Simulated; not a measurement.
Given:

```
CELL_PARAMETERS angstrom
      1.74027    -4.66225     0.00000
      1.74027     4.66225     0.00000
      0.00000     0.00000     3.79327
ATOMIC_POSITIONS crystal
  Si 0.57917 0.42083 0.75000
  Si 0.42083 0.57917 0.25000
  Ta 0.85705 0.14295 0.75000
  Ta 0.14295 0.85705 0.25000
```

Problem. Find the space group, the conventional cell and the occupied Wyckoff positions.

Solution. Orthorhombic, point group mmm, Pearson symbol oS8; the primitive cell holds 4 atoms. Sites, in one of the equivalent choices of origin:

Space group Cmcm (No. 63); a = 3.4805 Å, b = 9.3245 Å, c = 3.7933 Å, α = 90.00°, β = 90.00°, γ = 90.00°

```
atom  site  symmetry       x       y       z
----  ----  --------  ------  ------  ------
Si      4c       m2m  0.0000  0.5792  0.2500
Ta      4c       m2m  0.0000  0.1430  0.7500
```

Cell and atoms are relaxed ones (PBE, not spin-polarised, no dispersion term). This is a model phase: the elements were set into a structure type, and it need not exist. By spglib and pymatgen, symprec 0.01 Å.
